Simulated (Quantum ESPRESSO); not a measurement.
```yaml
crystal:
  lattice:
    - [0.00000, 5.70322, 5.70322]
    - [5.70322, 0.00000, 5.70322]
    - [5.70322, 5.70322, 0.00000]
  atoms:
    - { symbol: Rb, position: [0.75000, 0.75000, 0.75000] }
    - { symbol: Rb, position: [0.25000, 0.25000, 0.25000] }
    - { symbol: Al, position: [0.00000, 0.00000, 0.00000] }
    - { symbol: Tl, position: [0.50000, 0.50000, 0.50000] }
    - { symbol: Br, position: [0.77817, 0.22183, 0.22183] }
    - { symbol: Br, position: [0.22183, 0.77817, 0.77817] }
    - { symbol: Br, position: [0.22183, 0.77817, 0.22183] }
    - { symbol: Br, position: [0.77817, 0.22183, 0.77817] }
    - { symbol: Br, position: [0.22183, 0.22183, 0.77817] }
    - { symbol: Br, position: [0.77817, 0.77817, 0.22183] }
```
Geometry: a computed entry of the Materials Project; it was not checked against measured cells. It is Rb2AlTlBr6 in Fm-3m; whether this form has been observed was not checked. Stability against distortions was not tested.

A lattice sum over point charges, one formal value an element (Rb +1, Al +3, Tl +1, Br -1), with no Sternheimer factor, costs far less than a self-consistent run. Taken along the main axis of each site's self-consistent tensor, it gives:

```
site                          V along that axis, point charges (a.u.)
----------------------------  ---------------------------------------
Br (atoms 5, 6, 7, 8, 9, 10)                                    0.047
```

**Question.** How do the values of the PAW reconstruction of the field gradient on a scalar-relativistic PBE ground state (a modified build of Quantum ESPRESSO, JTH datasets) compare?

**Answer.** 
```json
[
 {"site": "Br", "Vzz, PAW (a.u.)": "2.738", "PAW over point charges": "59"}
]
```
  Cores are frozen. Against all-electron runs on small test molecules, this scheme's |Vzz| missed by −5 % on Br.
